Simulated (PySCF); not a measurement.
Gas-phase reaction: Ga2O + 2 H + O → 2 GaOH

Computed with PySCF and rigid-rotor harmonic-oscillator thermochemistry at 1 bar. † marks an energy on the PBE0/def2-TZVP geometry and frequencies. CCSD(T) freezes the core. Open shells (unrestricted): H (multiplicity 2), O (multiplicity 3, electronic degeneracy 9); the rest are closed-shell singlets. Spin-orbit splitting is ignored; it lowers the true energy and changes the entropy of O. B3LYP is the form with VWN-RPA correlation. Ga: all electrons, no relativistic terms. GaOH: computed as isolated molecules; such fragments, hydroxides, amides, oligomers or adducts are transient or little studied in the gas. CCSD(T) isn't extrapolated to the basis-set limit; its ΔH°(298 K) is -799.1 kJ in def2-SVP and -863.7 kJ in def2-TZVPP. The harmonic model lacks anharmonicity and excited electronic states, which grow with temperature; levels with a mode under 35 cm⁻¹ are left out. Soft modes under 120 cm⁻¹ make the harmonic entropy rough for Ga2O.

ΔH° and ΔS° at 298 K: B3LYP/def2-TZVP† -878 kJ, -183 J/K; BLYP/def2-TZVP† -887 kJ, -183 J/K; CCSD(T)/def2-TZVPP† -864 kJ, -183 J/K.

**Question.** With the heat capacities included, give log10 K (1 bar) at 1200, 1600, 1800, 2000, 2500 K from B3LYP/def2-TZVP†, BLYP/def2-TZVP†, CCSD(T)/def2-TZVPP†.

**Answer.** 
```json
[
 {"T (K)": "1200", "B3LYP/def2-TZVP†": "27.7", "BLYP/def2-TZVP†": "28.1", "CCSD(T)/def2-TZVPP†": "27.1"},
 {"T (K)": "1600", "B3LYP/def2-TZVP†": "17.9", "BLYP/def2-TZVP†": "18.1", "CCSD(T)/def2-TZVPP†": "17.4"},
 {"T (K)": "1800", "B3LYP/def2-TZVP†": "14.6", "BLYP/def2-TZVP†": "14.8", "CCSD(T)/def2-TZVPP†": "14.1"},
 {"T (K)": "2000", "B3LYP/def2-TZVP†": "11.9", "BLYP/def2-TZVP†": "12.1", "CCSD(T)/def2-TZVPP†": "11.5"},
 {"T (K)": "2500", "B3LYP/def2-TZVP†": "7.1", "BLYP/def2-TZVP†": "7.3", "CCSD(T)/def2-TZVPP†": "6.8"}
]
```
